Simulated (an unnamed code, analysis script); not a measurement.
# Calculated records

## SrCo2As2: non-collinear orders

It takes space group I4/mmm (No. 139, tetragonal). Conventional cell: a = 3.982 Å, b = 3.982 Å, c = 11.449 Å, α = 90.00°, β = 90.00°, γ = 90.00°. Nearest to Sr lie 8 As at 3.29 Å and 8 Co at 3.49 Å. Co has 4 As at 2.30 Å and 4 Co at 2.82 Å and 4 Sr at 3.49 Å nearest. Nearest to As lie 4 Co at 2.30 Å and 4 Sr at 3.29 Å. Farther neighbours are not listed.

```
method                                                : PBE, PAW set soft_1; spinors, patterns of moment directions started one by one (and 2 further levels or steps)
program                                               : the unnamed code and analysis script 1
settings of one run                                   : cutoff 420 eV, 8×7×8 k-mesh, Fermi-Dirac occupations, smearing width 0.05 eV, patterns started 6
notes                                                 : Without spin–orbit coupling only the angles between moments count. Only the listed patterns were tried. In doubt: the program’s search for lower states was switched off, so a lower magnetic state than those reached may exist.
lowest state found                                    : ferromagnetic
mean cosine between nearest magnetic neighbours there : 1.0
net moment of the lowest state                        : 2.25 μB a cell
mean moment in the lowest state                       : 0.551 μB
```

The lowest state found is ferromagnetic, reached from the start «ferro», 18.5 meV a magnetic atom under the next one (coplanar compensated). 2 of the 6 converged starts end within 0.1 meV of the lowest.

Wall times in the study that this comes from, which may hold more runs than are used here (unnamed code, SrCo2As2, 10 atoms, cutoff 420 eV), on shared hosts:

| run | level | k-mesh | hardware | runs | wall time |
| --- | --- | --- | --- | --- | --- |
| SCF | PBE, spin-polarised | 6×4×6 | 2 threads of Arm Neoverse V1 | 1 | 1.8 min |
| SCF, from a saved state | PBE, spin-polarised | 8×7×8 | 4 threads of Arm Neoverse V1 | 1 | 55 s |
| SCF | PBE, noncollinear | 8×7×8 | 2 threads of Arm Neoverse V1 | 6 | 13 to 31 min each |

Each time is that of one step. Some steps read the files of earlier runs, which need not all be listed here.

[Logs and program files are shortened in this print: banners, set-up blocks, solver, clock and traceback lines can be left out without a mark of their own.]

[Logs are printed without paths, hosts, clocks, repeated set-up lines and the standing remarks that a program may print on its own settings, such as how far it seeks lower states.]

[Hosts, paths, dates, database ids (printed as entryN), source tags and the programs' standing remarks are cut or masked in the printed files.]
